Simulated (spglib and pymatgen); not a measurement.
Nb$_{3}$B$_{2}$: one structure

```
CELL_PARAMETERS angstrom
      6.23279     0.00000     0.00000
      0.00000     6.23279     0.00000
      0.00000     0.00000     3.31147
ATOMIC_POSITIONS crystal
  Nb 0.00000 0.00000 0.00000
  Nb 0.50000 0.50000 0.00000
  Nb 0.82173 0.32173 0.50000
  Nb 0.17827 0.67827 0.50000
  Nb 0.67827 0.82173 0.50000
  Nb 0.32173 0.17827 0.50000
  B  0.60513 0.10513 0.00000
  B  0.39487 0.89487 0.00000
  B  0.89487 0.60513 0.00000
  B  0.10513 0.39487 0.00000
```

Q: Determine the space group and list the independent atoms.

A: Tetragonal, point group 4/mmm, Pearson symbol tP10; the primitive cell holds 10 atoms. Sites, in one of the equivalent choices of origin:

Space group P4/mbm (No. 127); a = b = 6.2328 Å, c = 3.3115 Å, α = β = γ = 90.00°

```
atom  site  symmetry       x       y       z
----  ----  --------  ------  ------  ------
Nb      2a     4/m..  0.0000  0.0000  0.0000
Nb      4h      m.2m  0.3217  0.1783  0.5000
B       4g      m.2m  0.1051  0.3949  0.0000
```

Coordinates from mp-20689 of the Materials Project (computed, not measured). (spglib and pymatgen; tolerance 0.01 Å.)
